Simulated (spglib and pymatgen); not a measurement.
**Sr2SmGaCu2O7: one structure**

```cif
data_Cu8Ga4O28Sm4Sr8
_chemical_formula_sum 'Sr8 Sm4 Ga4 Cu8 O28'
_space_group_name_H-M_alt 'Ima2'
_space_group_IT_number 46
_space_group_name_Hall 'I 2 -2a'
_cell_length_a 23.21372
_cell_length_b 5.57181
_cell_length_c 5.45264
_cell_angle_alpha 90.000
_cell_angle_beta 90.000
_cell_angle_gamma 90.000
loop_
_space_group_symop_operation_xyz
  'x, y, z'
  '-x, -y, z'
  '-x+1/2, y, z'
  'x+1/2, -y, z'
  'x+1/2, y+1/2, z+1/2'
  '-x+1/2, -y+1/2, z+1/2'
  '-x, y+1/2, z+1/2'
  'x, -y+1/2, z+1/2'
loop_
_atom_site_label
_atom_site_type_symbol
_atom_site_symmetry_multiplicity
_atom_site_Wyckoff_symbol
_atom_site_fract_x
_atom_site_fract_y
_atom_site_fract_z
_atom_site_occupancy
Sr1 Sr 8 c 0.15220 0.48230 0.00160 1
Sm1 Sm 4 a 0.00000 0.00000 0.49930 1
Ga1 Ga 4 b 0.75000 0.06840 0.03390 1
Cu1 Cu 8 c 0.07380 0.50110 0.49870 1
O1 O 4 b 0.75000 0.12130 0.38260 1
O2 O 8 c 0.56660 0.24960 0.24890 1
O3 O 8 c 0.06350 0.24840 0.24980 1
O4 O 8 c 0.17720 0.45060 0.46880 1
```

**Question.** Treat the ions as point charges Sr +2, Sm +3, Ga +3, Cu +2, O -2: what are the Madelung potentials and the lattice sum per formula unit?

**Answer.** Ewald energy -338.82 eV per Sr2SmGaCu2O7 (-32691 kJ/mol). Potentials: Sr (8c) -19.57 V, Sm (4a) -28.39 V, Ga (4b) -33.94 V, Cu (8c) -25.82 V, O (4b) 24.68 V, O (8c at 0.567, 0.250, 0.249) 21.75 V, O (8c at 0.064, 0.248, 0.250) 21.72 V, O (8c at 0.177, 0.451, 0.469) 21.46 V (zero of potential: the cell average). This is the point-charge term alone, without repulsion, polarisation or covalency.

Coordinates from mp-541330 of the Materials Project (computed, not measured). By spglib and pymatgen, symprec 0.01 Å.
